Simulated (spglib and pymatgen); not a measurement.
Ni3Pt structure problem

An unreduced description of a crystal follows.

```cif
data_Ni3Pt
_chemical_formula_sum 'Ni3 Pt1'
_space_group_name_H-M_alt 'P 1'
_space_group_IT_number 1
_cell_length_a 8.06924
_cell_length_b 4.42401
_cell_length_c 4.42401
_cell_angle_alpha 109.077
_cell_angle_beta 57.118
_cell_angle_gamma 155.781
loop_
_space_group_symop_operation_xyz
  'x, y, z'
loop_
_atom_site_label
_atom_site_type_symbol
_atom_site_fract_x
_atom_site_fract_y
_atom_site_fract_z
_atom_site_occupancy
Ni1 Ni 0.53614 0.49514 0.60861 1
Ni2 Ni 0.53614 0.99514 0.10861 1
Ni3 Ni 0.03614 0.24514 0.85861 1
Pt1 Pt 0.03614 0.74514 0.35861 1
```

**Question.** Find the space group, the conventional cell and the occupied Wyckoff positions.

**Answer.** Tetragonal, point group 4/mmm, Pearson symbol tI8; the primitive cell holds 4 atoms. Sites, in one of the equivalent choices of origin:

Space group I4/mmm (No. 139); a = b = 3.6297 Å, c = 7.2068 Å, α = β = γ = 90.00°

| atom | site | symmetry | x | y | z |
|---|---|---|---|---|---|
| Ni | 4d | -4m2 | 0.0000 | 0.5000 | 0.2500 |
| Ni | 2b | 4/mmm | 0.0000 | 0.0000 | 0.5000 |
| Pt | 2a | 4/mmm | 0.0000 | 0.0000 | 0.0000 |

Structure: Materials Project mp-1100766, relaxed with DFT. Worked out with spglib and pymatgen to 0.01 Å.
